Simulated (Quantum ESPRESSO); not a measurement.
Field gradients of Cs$_{2}$KGaF$_{6}$ from PBE PAW (JTH datasets; density from pw.x of a modified build of Quantum ESPRESSO, gradients reconstructed from it by a script). The input of pw.x:

```
&CONTROL
  calculation = 'scf'
  prefix = 'x'
  pseudo_dir = './pseudo'
  outdir = './out'
  tprnfor = .true.
/
&SYSTEM
  ibrav = 0
  nat = 10
  ntyp = 4
  ecutwfc = 45
  ecutrho = 180
  occupations = 'fixed'
  nbnd = 45
/
&ELECTRONS
  conv_thr = 1e-11
/
ATOMIC_SPECIES
K 39.098 K.GGA_PBE-JTH.UPF
Cs 132.905 Cs.GGA_PBE-JTH.UPF
Ga 69.723 Ga.GGA_PBE-JTH.UPF
F 18.998 F.GGA_PBE-JTH.UPF
CELL_PARAMETERS angstrom
    0.000000000000     4.578620000000     4.578620000000
    4.578620000000     0.000000000000     4.578620000000
    4.578620000000     4.578620000000     0.000000000000
ATOMIC_POSITIONS crystal
K      0.500000000000     0.500000000000     0.500000000000
Cs     0.250000000000     0.250000000000     0.250000000000
Cs     0.750000000000     0.750000000000     0.750000000000
Ga     0.000000000000     0.000000000000     0.000000000000
F      0.211890000000     0.788110000000     0.788110000000
F      0.788110000000     0.211890000000     0.211890000000
F      0.788110000000     0.211890000000     0.788110000000
F      0.211890000000     0.788110000000     0.211890000000
F      0.788110000000     0.788110000000     0.211890000000
F      0.211890000000     0.211890000000     0.788110000000
K_POINTS automatic
4 4 4 0 0 0
```
The geometry is a computed Materials Project entry, not a measured one. It is Cs2KGaF6 in Fm-3m; whether this form has been observed was not checked. Stability against distortions was not tested.

Vzz is the sum of three terms, each taken along its main axis: the smooth valence density, the ions (nucleus and frozen core) with the augmentation charges of all other spheres, and the all-electron minus smooth density in the atom's own sphere. The split hangs on the datasets.  Cores are frozen. Against all-electron runs on small test molecules, this scheme's |Vzz| missed by −6 to +4 % (−29 % in KF) on F.

```json
[
 {"site": "F (atoms 5, 6, 7, 8, 9, 10)", "smooth valence density": "-0.126", "ions and other spheres": "0.289", "own sphere": "(withheld)", "Vzz (a.u.)": "(withheld)"}
]
```

### Question
Complete the blanks.

### Answer

- F (atoms 5, 6, 7, 8, 9, 10), own sphere: 0.771
- F (atoms 5, 6, 7, 8, 9, 10), Vzz (a.u.): 0.934
